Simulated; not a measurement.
```cif
data_MgS
_chemical_formula_sum 'Mg1 S1'
_space_group_name_H-M_alt 'P 1'
_space_group_IT_number 1
_cell_length_a 3.61069
_cell_length_b 3.61069
_cell_length_c 3.30540
_cell_angle_alpha 90.000
_cell_angle_beta 90.000
_cell_angle_gamma 120.000
loop_
_space_group_symop_operation_xyz
  'x, y, z'
loop_
_atom_site_label
_atom_site_type_symbol
_atom_site_fract_x
_atom_site_fract_y
_atom_site_fract_z
_atom_site_occupancy
Mg1 Mg 0.00000 0.00000 0.00000 1
S1 S 0.66667 0.33333 0.50000 1
```

Problem. Find the space group, the conventional cell and the occupied Wyckoff positions.

Solution. Hexagonal, point group -6m2, Pearson symbol hP2; the primitive cell holds 2 atoms. Sites, in one of the equivalent choices of origin:

Space group P-6m2 (No. 187); a = b = 3.6107 Å, c = 3.3054 Å, α = β = 90.00°, γ = 120.00°

```tsv
atom	site	symmetry	x	y	z
Mg	1a	-6m2	0.0000	0.0000	0.0000
S	1f	-6m2	0.6667	0.3333	0.5000
```

Relaxed structure: PBE, not spin-polarised, no dispersion term. This is a model phase: the elements were set into a structure type, and it need not exist. (spglib and pymatgen; tolerance 0.01 Å.)
